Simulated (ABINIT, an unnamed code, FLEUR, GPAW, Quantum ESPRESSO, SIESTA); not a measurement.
ZrCu5 (P1, 6 atoms in the cell) computed with different codes at matched settings

Self-consistent single point, at a second geometry (lattice scaled by 0.98). First geometry:

```
CELL_PARAMETERS angstrom
      0.00000     3.41154     3.41154
      3.41154     0.00000     3.41154
      3.41154     3.41154     0.00000
ATOMIC_POSITIONS crystal
  Zr 0.01972 0.99637 0.98865
  Cu 0.74205 0.74923 0.74974
  Cu 0.34411 0.90222 0.37304
  Cu 0.39316 0.37103 0.38328
  Cu 0.85256 0.38853 0.38503
  Cu 0.39840 0.34262 0.87026
```

Shared settings, as the unnamed code writes them: kpoints.mp_grid.grid = 4 4 4; scf.occupations.method = gaussian; scf.occupations.width = 0.0037 Ry. Potentials and cutoffs stand in the table.

```tsv
code	model	ΔF from the first geometry (meV/atom)	pressure (GPa)	largest force (eV/Å)	cutoff
FLEUR	LDA (Perdew-Zunger), all-electron FLAPW (FLEUR), scalar-relativistic valence	–	–	1.777	Kmax 4 1/bohr
Quantum ESPRESSO	LDA (PZ), PSlibrary PAW (LDA) pseudopotentials	-3.5	4.09	1.751	55 Ry
GPAW	LDA (Perdew-Wang 92), GPAW PAW datasets LDA (gpaw-data 1.0.1)	-0.3	4.52	1.783	800 eV
SIESTA	LDA PW92, numerical atomic orbitals DZP, PseudoDojo LDA standard norm-conserving potentials (rewritten from UPF to PSML)	-23.6	0.46	1.761	grid 300 Ry
unnamed code	LDA (PW92), PAW files made with PBE	-4.9	4.21	1.721	30.9 Ry
ABINIT	LDA (PW92), PAW (JTH v2.0 LDA PAW)	-4.7	3.90	1.743	30 Ha
```

For Quantum ESPRESSO (by 0.4 GPa) and GPAW (by 0.7 GPa) the energy change implies a higher mean pressure, against the two pressures, than for the other programs: a sign of finite-basis (Pulay) stress.

Size of the force on each atom (eV/Å): Sizes of forces hide their directions.

```tsv
code	Zr1	Cu2	Cu3	Cu4	Cu5	Cu6
FLEUR	0.759	0.257	1.752	1.777	1.732	1.685
Quantum ESPRESSO	0.776	0.265	1.720	1.751	1.712	1.657
GPAW	0.771	0.271	1.720	1.783	1.752	1.668
SIESTA	0.795	0.335	1.756	1.761	1.702	1.728
unnamed code	0.770	0.261	1.702	1.721	1.682	1.635
ABINIT	0.765	0.256	1.721	1.743	1.703	1.656
```

A dash marks a value that a program does not give, or that is left out as unsure.

On the unnamed code's run: spin polarisation is off.

The spread over the programs that give each value: ΔF from the first geometry within 23.3 meV/atom; pressure within 4.06 GPa; largest force within 0.062 eV/Å.

SIESTA uses small atom-centred bases, whose incompleteness enters pressures, forces and empty levels differently from a plane-wave cutoff. FLEUR treats all electrons, but the usual bases taken here (sphere radii, linearisation, local orbitals, empty states) were not tested for convergence, so the values are no reference for the others. The unnamed code's pressure is given at a fixed set of plane waves, as the other plane-wave codes print theirs; with its correction for the finite basis it is 4.30 GPa. The same LDA comes in different parametrisations, which differ slightly. In the pressure, SIESTA (by 3.69) lies more than 1 GPa from the median of the plane-wave programs. In the force vectors, SIESTA (by 0.083) lies more than 0.08 eV/Å from the median of the plane-wave programs.

The shared mesh is coarse (it stands for a supercell whose shortest vector is 19 Å), so the values are not converged in it.

The starting cell comes from a database of computed structures (which also holds hypothetical and non-ambient phases and stackings), without a prior relaxation at this level. Its atoms were displaced at random from the sites of space group no. 216. For this run, on top of that: lattice scaled by 0.98.

Keys are those of the unnamed code.
